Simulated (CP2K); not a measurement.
Worked example: self-consistent single point of SiC (P6_3mc, 4 atoms in the cell) in CP2K.

Level of theory: PBE, GPW, DZVP-MOLOPT-SR-GTH basis, GTH-PBE potentials (GTH_POTENTIALS) (CP2K 2026.2).

The change in words: lattice scaled by 0.98. Reference geometry:
```yaml
crystal:
  lattice:
    - [3.02065, 0.00000, 0.00000]
    - [-1.51032, 2.61596, 0.00000]
    - [0.00000, 0.00000, 4.95847]
  atoms:
    - { symbol: Si, position: [0.33333, 0.66667, 0.49960] }
    - { symbol: Si, position: [0.66667, 0.33333, 0.99960] }
    - { symbol: C, position: [0.33333, 0.66667, 0.87540] }
    - { symbol: C, position: [0.66667, 0.33333, 0.37540] }
```

Reference input (self-consistent single point, DFT PBE, GPW, DZVP-MOLOPT-SR-GTH basis, GTH-PBE potentials (GTH_POTENTIALS)): CUTOFF = 400 Ry; REL_CUTOFF = 50 Ry; KPOINTS/SCHEME = MONKHORST-PACK 13 13 7; XC_FUNCTIONAL = PBE; Si/BASIS_SET = DZVP-MOLOPT-SR-GTH-q4; Si/POTENTIAL = GTH-PBE-q4; C/BASIS_SET = DZVP-MOLOPT-SR-GTH-q4; C/POTENTIAL = GTH-PBE-q4; METHOD = GPW; EPS_DEFAULT = 1e-10; NGRIDS = 4; SCF_GUESS = ATOMIC. This run's input differs from it in these lines:

```diff
@@ -59,4 +59,4 @@
     &CELL
-      ABC 3.02064600 3.02064585 4.95847200
-      ALPHA_BETA_GAMMA 90.00000000 90.00000000 120.00000163
+      ABC 2.96023300 2.96023327 4.85930300
+      ALPHA_BETA_GAMMA 90.00000000 90.00000000 120.00000818
       PERIODIC XYZ
```

Log, with long lists cut:

```
 SCF WAVEFUNCTION OPTIMIZATION

  Step     Update method      Time    Convergence         Total energy    Change
     1 NoMix/Diag. 0.30E+00      -     1.53169006       -19.7121232565 -1.97E+01
     2 Broy./Diag. 0.30E+00      -     0.06118324       -18.1564046844  1.56E+00
     3 Broy./Diag. 0.30E+00      -     0.12230829       -18.8141771803 -6.58E-01
     4 Broy./Diag. 0.30E+00      -     0.00564418       -19.2940326043 -4.80E-01
     5 Broy./Diag. 0.30E+00      -     0.00450639       -19.2439207063  5.01E-02
     6 Broy./Diag. 0.30E+00      -     0.00033073       -19.2491222126 -5.20E-03
   [... 4 lines left out ...]
    11 Broy./Diag. 0.30E+00      -     0.00001308       -19.2750495331 -1.59E-05
    12 Broy./Diag. 0.30E+00      -     0.00000417       -19.2750152261  3.43E-05
    13 Broy./Diag. 0.30E+00      -     0.00000186       -19.2749915193  2.37E-05
    14 Broy./Diag. 0.30E+00      -     0.00000047       -19.2749858892  5.63E-06
  *** SCF run converged in    14 steps ***

  Overlap energy of the core charge distribution:               0.00000002384515
  Self energy of the core charge distribution:                -47.18600070981247
  Core Hamiltonian energy:                                     13.49203503721758
  Hartree energy:                                              20.68854696383802
  Exchange-correlation energy:                                 -6.26956720430272

  Total energy:                                               -19.27498588921445

 ENERGY| Total FORCE_EVAL ( QS ) energy [hartree]            -19.274984669600393

 FORCES| Atomic forces [hartree/bohr]
 FORCES|   Atom     x               y               z               |f|
 FORCES|      1  1.43586005E-06 -7.70971442E-07  6.53852517E-04   6.53854548E-04
   [... lines left out ...]

 STRESS| Analytical stress tensor [bar]
 STRESS|                        x                   y                   z
 STRESS|      x        3.44992216635E+05   3.45273656689E+00   1.04852472566E-08
 STRESS|      y        3.45273656689E+00   3.44994987853E+05   1.44118983120E-02
 STRESS|      z        1.04852472566E-08   1.44118983120E-02   3.39853311773E+05
 STRESS| 1/3 Trace                                             3.43280172087E+05
```

The run converged in 14 iterations. Against the reference run the free energy rises by 88.8 meV/atom, the pressure goes from 15.92 to 34.33 GPa, the largest force goes from 0.023 to 0.034 eV/Å and the gap on the mesh goes from 2.345 to 2.237 eV.

The starting cell comes from a database of computed structures (which also holds hypothetical and non-ambient phases and stackings), without a prior relaxation at this level. Its lattice was rescaled by a random factor within 2.5 % of one. For this run, on top of that: lattice scaled by 0.98. Values carry the incompleteness of an atom-centred basis. With a pressure of about 34 GPa the cell is away from its equilibrium volume at this level.

Cost on one core of a shared machine: roughly 3 min.
